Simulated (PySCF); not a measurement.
Gas-phase reaction: SiH2 + SiH4 → Si2H6

Energies from PySCF, thermal terms from the rigid-rotor harmonic-oscillator model, ideal gas at 1 bar. † marks an energy on the PBE0/def2-TZVP geometry and frequencies; other levels use their own. MP2 and CCSD(T) freeze the core. All species are closed-shell singlets. MP2 isn't extrapolated to the basis-set limit. CCSD(T) isn't extrapolated to the basis-set limit.

CCSD(T)/def2-TZVPP† gives ΔH°(298 K) = -219 kJ.

What do MP2/def2-TZVPP†, PBE0/def2-TZVP, ωB97M-V/def2-TZVP† give?

MP2/def2-TZVPP†: -233 kJ; PBE0/def2-TZVP: -241 kJ; ωB97M-V/def2-TZVP†: -218 kJ. For scale, ΔH°(298 K) is -219 kJ at this level, -218 kJ at ωB97M-V/def2-TZVP†, and runs from -266 to -198 kJ over the 19 levels computed.
